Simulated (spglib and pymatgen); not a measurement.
**TaPRh: one structure**

Space group Pnma (No. 62); a = 6.312 Å, b = 3.782 Å, c = 7.213 Å, α = 90.00°, β = 90.00°, γ = 90.00°

| atom | site | symmetry | x | y | z |
|---|---|---|---|---|---|
| Ta | 4c | .m. | 0.0306 | 0.2500 | 0.1667 |
| P | 4c | .m. | 0.2378 | 0.7500 | 0.3744 |
| Rh | 4c | .m. | 0.1482 | 0.2500 | 0.5644 |

### Question
List the strongest reflections for Cu Kα radiation (λ = 1.54184 Å).

### Answer
Simulated powder pattern, Cu Kα, λ = 1.54184 Å (kinematic, ideal powder, no thermal factors, no anomalous dispersion; the 30 strongest lines at most, above 1 %, up to 2θ = 90°):

```csv
2θ (°),d (Å),I/Imax (%),hkl
18.68,4.750,4.7,(101)
26.61,3.349,24,(011)
28.28,3.156,14,(200)
28.51,3.131,9.0,(102)
30.21,2.959,6.7,(111)
37.10,2.423,34,(210)
37.28,2.412,100,(112)
37.88,2.375,13,(202)
39.22,2.297,68,(211)
40.13,2.247,39,(103)
44.66,2.029,10,(013)
44.88,2.020,21,(301)
47.04,1.932,9.2,(113)
47.54,1.912,5.0,(203)
48.12,1.891,30,(020)
50.20,1.817,10,(302)
58.28,1.583,5.3,(303)
58.57,1.576,6.0,(114)
60.02,1.541,5.0,(401)
62.82,1.479,6.0,(222)
64.40,1.447,20,(123)
65.38,1.427,7.9,(411)
67.90,1.380,12,(321)
69.77,1.348,10,(015)
72.08,1.310,7.1,(322)
73.57,1.287,18,(314)
76.92,1.240,6.2,(215)
81.48,1.181,9.1,(511)
82.48,1.169,10,(132)
83.69,1.156,8.0,(231)
```

Structure: Materials Project mp-1095548, relaxed with DFT. (spglib and pymatgen; tolerance 0.01 Å.)
